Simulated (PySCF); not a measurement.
Gas-phase reaction: SiH2 + 2 O + 2 OH ⇌ Si(OH)4

Method: PySCF energies plus ideal-gas RRHO corrections (1 bar). † marks an energy on the PBE0/def2-TZVP geometry and frequencies. CCSD(T) freezes the core. Open shells (unrestricted): O (multiplicity 3, electronic degeneracy 9), OH (multiplicity 2, electronic degeneracy 4); the rest are closed-shell singlets. Spin-orbit splitting is ignored; it lowers the true energy and changes the entropy of O, OH. CCSD(T) isn't extrapolated to the basis-set limit; its ΔH°(298 K) is -1949.5 kJ in def2-SVP and -2107.8 kJ in def2-TZVPP. The harmonic model lacks anharmonicity and excited electronic states, which grow with temperature; levels with a mode under 35 cm⁻¹ are left out. Internal rotation in Si(OH)4 is treated as a harmonic vibration of one conformer, which makes the entropy rough.

ΔH° and ΔS° at 298 K: BLYP/def2-TZVP† -2089 kJ, -570 J/K; CCSD(T)/def2-SVP† -1950 kJ, -570 J/K; CCSD(T)/def2-TZVPP† -2108 kJ, -570 J/K; LDA/def2-TZVP† -2556 kJ, -570 J/K.

Q: With the heat capacities included, give log10 K (1 bar) at 600, 1000, 1200, 1400, 2000 K from BLYP/def2-TZVP†, CCSD(T)/def2-SVP†, CCSD(T)/def2-TZVPP†, LDA/def2-TZVP†.

A: 
| T (K) | BLYP/def2-TZVP† | CCSD(T)/def2-SVP† | CCSD(T)/def2-TZVPP† | LDA/def2-TZVP† |
|---|---|---|---|---|
| 600 | 152.0 | 139.9 | 153.7 | 192.7 |
| 1000 | 79.3 | 72.0 | 80.3 | 103.7 |
| 1200 | 61.2 | 55.1 | 62.0 | 81.5 |
| 1400 | 48.3 | 43.1 | 49.0 | 65.7 |
| 2000 | 25.1 | 21.5 | 25.6 | 37.3 |
